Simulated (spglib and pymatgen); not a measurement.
Space group Fm-3m (No. 225); a = b = c = 8.156 Å, α = β = γ = 90.00°

```csv
atom,site,symmetry,x,y,z
Ba,8c,-43m,0.2500,0.2500,0.2500
Ni,4a,m-3m,0.0000,0.0000,0.0000
Re,4b,m-3m,0.5000,0.5000,0.5000
O,24e,4m.m,0.0000,0.0000,0.2608
```

Q: What layers does a cut along (111) meet, and what is the surface unit cell?

A: Surface mesh 5.767 Å × 5.767 Å, angle 120.0°, area 28.80 Å². The stacking repeats (up to a lateral shift) every 4.709 Å. Layers (atoms within 0.1 Å grouped), per mesh:

```csv
layer,height (Å),atoms,gap to next (Å)
1,0.04,Ba O3,1.14
2,1.18,Re,1.14
3,2.32,O3 Ba,1.22
4,3.53,Ni,1.22
```

The structure is the DFT-relaxed one (GGA, GGA+U or r2SCAN) of Materials Project entry mp-20286. By spglib and pymatgen, symprec 0.01 Å.
